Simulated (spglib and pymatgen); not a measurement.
SiO2: a form to analyse

```
CELL_PARAMETERS angstrom
     -4.47204     4.47204     2.61177
      4.47204    -4.47204     2.61177
      4.47204     4.47204    -2.61177
ATOMIC_POSITIONS crystal
  Si 0.17689 0.17689 0.35378
  Si 0.82311 0.82311 0.64622
  Si 0.17689 0.82311 0.00000
  Si 0.82311 0.17689 0.00000
  O  0.50000 0.50000 0.50000
  O  0.50000 0.00000 0.00000
  O  0.00000 0.00000 0.50000
  O  0.00000 0.50000 0.00000
  O  0.00000 0.20855 0.20855
  O  0.00000 0.79145 0.79145
  O  0.20855 0.00000 0.20855
  O  0.79145 0.00000 0.79145
```

Give it as an XYZ file.


```xyz
12
Lattice="-4.4720 4.4720 2.6118 4.4720 -4.4720 2.6118 4.4720 4.4720 -2.6118" Properties=species:S:1:pos:R:3 pbc="T T T"
Si     1.5821     1.5821     0.0000
Si     2.8899     2.8899     2.6118
Si     2.8899    -2.8899     2.6118
Si    -2.8899     2.8899     2.6118
O      2.2360     2.2360     1.3059
O     -2.2360     2.2360     1.3059
O      2.2360     2.2360    -1.3059
O      2.2360    -2.2360     1.3059
O      1.8653     0.0000     0.0000
O      7.0788     0.0000     0.0000
O      0.0000     1.8653     0.0000
O      0.0000     7.0788     0.0000
```

Structure: Materials Project mp-1179454, relaxed with DFT. (spglib and pymatgen; tolerance 0.01 Å.)
